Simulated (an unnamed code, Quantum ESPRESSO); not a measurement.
## YAl2Ge2 (P1, 5 atoms in the cell) computed with different codes at matched settings

Self-consistent single point.

```xyz
5
Lattice="4.2909 0.0000 0.0000 -2.1454 3.7160 0.0000 0.0000 0.0000 6.6215" Properties=species:S:1:pos:R:3 pbc="T T T"
Y     -0.0034     0.0194     0.0274
Al     2.1395     1.2378     2.2976
Al    -0.0086     2.4765     4.2886
Ge     2.1441     1.2523     4.9157
Ge     0.0192     2.4459     1.7137
```

Shared settings, as the unnamed code writes them: kpoints.mp_grid.grid = 5 5 3; magnetization.spin_orbit = true; scf.occupations.method = fermi_dirac; scf.occupations.width = 0.1 eV. Potentials and cutoffs stand in the table.

```csv
code,model,pressure (GPa),largest force (eV/Å),cutoff
Quantum ESPRESSO,"PBEsol, spin-orbit coupling, PSlibrary fully relativistic ultrasoft (PBE) pseudopotentials",-1.92,0.375,45 Ry
unnamed code,"PBEsol with spin-orbit coupling, PAW files made with PBE",-2.58,0.367,default
```

Size of the force on each atom (eV/Å): Sizes of forces hide their directions.

```csv
code,Y1,Al2,Al3,Ge4,Ge5
Quantum ESPRESSO,0.257,0.374,0.101,0.116,0.375
unnamed code,0.252,0.367,0.098,0.134,0.364
```

The spread over the programs that give each value: pressure within 0.66 GPa; largest force within 0.008 eV/Å.

The unnamed code's pressure is given at a fixed set of plane waves, as the other plane-wave codes print theirs.

The starting cell comes from a database of computed structures (which also holds hypothetical and non-ambient phases and stackings), without a prior relaxation at this level. Its atoms were displaced at random from the sites of space group no. 164.

Left out of this page: Elk (not drawn, or without a comparable value).

Keys are those of the unnamed code.
